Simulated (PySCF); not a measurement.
Gas-phase reaction: 2 SiH₂Cl₂ + 2 HO₂ + 3 SiCl₃ → SiH₂Cl + 4 SiCl₃OH

Method: PySCF energies plus ideal-gas RRHO corrections (1 bar). † marks an energy on the PBE0/def2-TZVP geometry and frequencies; other levels use their own. 6-31G* has spherical d functions here. Open shells (unrestricted): HO₂ (multiplicity 2), SiCl₃ (multiplicity 2), SiH₂Cl (multiplicity 2); the rest are closed-shell singlets. B3LYP is the form with VWN-RPA correlation. SiH₂Cl, SiCl₃OH: computed as isolated molecules; such fragments, hydroxides, amides, oligomers or adducts are transient or little studied in the gas. The harmonic model lacks anharmonicity and excited electronic states, which grow with temperature; levels with a mode under 35 cm⁻¹ are left out. Internal rotation in SiCl₃OH is treated as a harmonic vibration of one conformer, which makes the entropy rough.

```
level              ΔE electronic, kJ  ΔH°(298 K), kJ  ΔS°(298 K), J/K  ΔG°(2500 K), kJ
-----------------  -----------------  --------------  ---------------  ---------------
B3LYP/def2-TZVP†               -1598           -1572             -320             -874
HF/6-31G*                      -1461           -1439             -327             -726
M06-2X/def2-TZVP†              -1731           -1705             -320            -1008
PBE/def2-TZVP†                 -1552           -1526             -320             -829
PBE0/def2-SVP†                 -1576           -1550             -320             -853
```
ΔH° is lowest at M06-2X/def2-TZVP† and highest at HF/6-31G*. No reference value is set beside these.
